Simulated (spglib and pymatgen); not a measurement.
RbBH$_{4}$: a form to analyse

Given:

```
RbBH4
1.0
    0.00000     3.45324     3.45324
    3.45324     0.00000     3.45324
    3.45324     3.45324     0.00000
Rb B H
1 1 4
Direct
  0.00000   0.00000   0.00000
  0.50000   0.50000   0.50000
  0.39758   0.80726   0.39758
  0.39758   0.39758   0.80726
  0.39758   0.39758   0.39758
  0.80726   0.39758   0.39758
```

Problem. Find the space group, the conventional cell and the occupied Wyckoff positions.

Solution. Cubic, point group -43m, Pearson symbol cF24; the primitive cell holds 6 atoms. Sites, in one of the equivalent choices of origin:

Space group F-43m (No. 216); a = b = c = 6.9065 Å, α = β = γ = 90.00°

```tsv
atom	site	symmetry	x	y	z
Rb	4a	-43m	0.0000	0.0000	0.0000
B	4b	-43m	0.5000	0.5000	0.5000
H	16e	.3m	0.6024	0.6024	0.6024
```

Coordinates from mp-1219553 of the Materials Project (computed, not measured). Worked out with spglib and pymatgen to 0.01 Å.
